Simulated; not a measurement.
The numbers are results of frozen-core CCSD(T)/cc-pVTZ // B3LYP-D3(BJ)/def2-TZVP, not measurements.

Input for the program:
```yaml
crystal:
  periodic: [false, false, false]
  atoms:
    - { symbol: Br, position_ang: [2.076476, -0.390738, -0.180447] }
    - { symbol: Si, position_ang: [-0.000707, -0.001094, 0.547078] }
    - { symbol: Br, position_ang: [-0.69918, 1.993985, -0.179288] }
    - { symbol: Br, position_ang: [-1.376589, -1.602152, -0.187343] }
basis:
  gaussian: { orbitals: cc-pVTZ }
correlation:
  method: ccsd_t
magnetization:
  spin_polarized: true
  initial_magnetization: 1
```

Output:

```
Functional definition: HF
1059 factors; integrals over basis functions are off by at most 4.8e-4 eV
mean field evaluation 1: about -217864.7721 eV, gradient 1.4e1 eV
mean field evaluation 2: about -217864.8350 eV, gradient 1.4e1 eV
mean field evaluation 4: about -217866.4595 eV, gradient 2.2e0 eV
mean field evaluation 8: about -217866.5814 eV, gradient 2.8e-1 eV
mean field evaluation 16: about -217864.7709 eV, gradient 1.4e1 eV
mean field evaluation 32: about -217861.3601 eV, gradient 6.0e-1 eV
mean field -217866.58422937 eV, -8006.4492951544 hartree, gradient 2.4e-6 eV, S^2 0.758726; 0 other end points of the search recorded, 0 dependent functions left out
32 core orbitals not correlated
reference -217866.58422937 eV, -8006.4492951544 hartree; 28, 27 occupied and 103, 104 virtual orbitals, 1059 factors
second order -20.70434024 eV of doubles, -0.00000000 eV of singles
cycle   1  -20.91340893 eV  change   -2.1e-1 eV  update   9.7e-2
cycle   2  -21.39572014 eV  change   -4.8e-1 eV  update   2.8e-2
cycle   3  -21.48488175 eV  change   -8.9e-2 eV  update   1.6e-2
cycle   4  -21.46826023 eV  change    1.7e-2 eV  update   6.0e-3
cycle   5  -21.46949306 eV  change   -1.2e-3 eV  update   3.0e-3
cycle   6  -21.46996440 eV  change   -4.7e-4 eV  update   1.1e-3
cycle   7  -21.47014606 eV  change   -1.8e-4 eV  update   4.3e-4
cycle   8  -21.47033852 eV  change   -1.9e-4 eV  update   1.5e-4
cycle   9  -21.47030170 eV  change    3.7e-5 eV  update   5.6e-5
perturbative correction -0.91401641 eV, -0.0335894836 hartree
Total energy: -217888.96854747 eV, -8007.2719036723 hartree
```

Cost: around 5 core-minutes (rough).
